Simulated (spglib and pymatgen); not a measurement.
Space group P6₃mc (No. 186); a = 3.364 Å, b = 3.364 Å, c = 16.786 Å, α = 90.00°, β = 90.00°, γ = 120.00°

```tsv
atom	site	symmetry	x	y	z
Sc	2a	3m.	0.0000	0.0000	0.0011
Al	2b	3m.	0.3333	0.6667	0.3718
Al	2b	3m.	0.3333	0.6667	0.1300
Al	2b	3m.	0.6667	0.3333	0.2567
C	2b	3m.	0.3333	0.6667	0.2501
C	2b	3m.	0.6667	0.3333	0.4104
C	2b	3m.	0.6667	0.3333	0.0839
```

### Question
List all atoms of the conventional cell.

### Answer
14 atoms, in fractional coordinates:

| atom | x | y | z |
|---|---|---|---|
| Sc | 0.0000 | 0.0000 | 0.0011 |
| Sc | 0.0000 | 0.0000 | 0.5011 |
| Al | 0.3333 | 0.6667 | 0.3718 |
| Al | 0.6667 | 0.3333 | 0.8718 |
| Al | 0.3333 | 0.6667 | 0.1300 |
| Al | 0.6667 | 0.3333 | 0.6300 |
| Al | 0.3333 | 0.6667 | 0.7567 |
| Al | 0.6667 | 0.3333 | 0.2567 |
| C | 0.3333 | 0.6667 | 0.2501 |
| C | 0.6667 | 0.3333 | 0.7501 |
| C | 0.3333 | 0.6667 | 0.9104 |
| C | 0.6667 | 0.3333 | 0.4104 |
| C | 0.3333 | 0.6667 | 0.5839 |
| C | 0.6667 | 0.3333 | 0.0839 |

The structure is the DFT-relaxed one (GGA, GGA+U or r2SCAN) of Materials Project entry mp-568400. Analysis: spglib and pymatgen, 0.01 Å.
